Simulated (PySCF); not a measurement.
Gas-phase reaction: 3 Br2 + 2 BH = 2 BBr3 + H2

Method: PySCF energies (xtb for GFN2) plus ideal-gas RRHO corrections (1 bar). † marks an energy on the PBE0/def2-TZVP geometry and frequencies; other levels use their own. 6-31G* has spherical d functions here. All species are closed-shell singlets. B3LYP is the form with VWN-RPA correlation. Br: all electrons, no relativistic terms.

GFN2-xTB gives ΔH°(298 K) = -1242 kJ.

Problem. What do B3LYP/6-31G*, ωB97X-V/def2-TZVP†, PBE0/def2-SVP† give?

Solution. B3LYP/6-31G*: -1394 kJ; ωB97X-V/def2-TZVP†: -1422 kJ; PBE0/def2-SVP†: -1522 kJ. For scale, ΔH°(298 K) is -1242 kJ at this level, -1412 kJ at ωB97M-V/def2-TZVP†, and runs from -1577 to -1242 kJ over the 20 levels computed († marks an energy on the PBE0/def2-TZVP geometry).
